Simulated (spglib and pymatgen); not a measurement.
Space group I4/mmm (No. 139); a = b = 3.155 Å, c = 8.303 Å, α = β = γ = 90.00°

```tsv
atom	site	symmetry	x	y	z
Al	4e	4mm	0.0000	0.0000	0.3387
Os	2a	4/mmm	0.0000	0.0000	0.0000
```

Question: Compute the powder pattern for Fe Kα radiation (λ = 1.93735 Å).

Answer: Simulated powder pattern, Fe Kα, λ = 1.93735 Å (kinematic, ideal powder, no thermal factors, no anomalous dispersion; the 30 strongest lines at most, above 1 %, up to 2θ = 90°):

```json
[
 {"2θ (°)": "26.99", "I/Imax (%)": "62", "hkl": "(002)"},
 {"2θ (°)": "38.35", "I/Imax (%)": "100", "hkl": "(101)"},
 {"2θ (°)": "51.46", "I/Imax (%)": "52", "hkl": "(110)"},
 {"2θ (°)": "55.49", "I/Imax (%)": "84", "hkl": "(103)"},
 {"2θ (°)": "55.64", "I/Imax (%)": "8.7", "hkl": "(004)"},
 {"2θ (°)": "59.06", "I/Imax (%)": "33", "hkl": "(112)"},
 {"2θ (°)": "75.76", "I/Imax (%)": "18", "hkl": "(200)"},
 {"2θ (°)": "79.20", "I/Imax (%)": "14", "hkl": "(114)"},
 {"2θ (°)": "82.12", "I/Imax (%)": "14", "hkl": "(202)"},
 {"2θ (°)": "82.48", "I/Imax (%)": "15", "hkl": "(105)"},
 {"2θ (°)": "88.26", "I/Imax (%)": "24", "hkl": "(211)"},
 {"2θ (°)": "88.86", "I/Imax (%)": "6.4", "hkl": "(006)"}
]
```

The structure is the DFT-relaxed one (GGA, GGA+U or r2SCAN) of Materials Project entry mp-7188. Worked out with spglib and pymatgen to 0.01 Å.
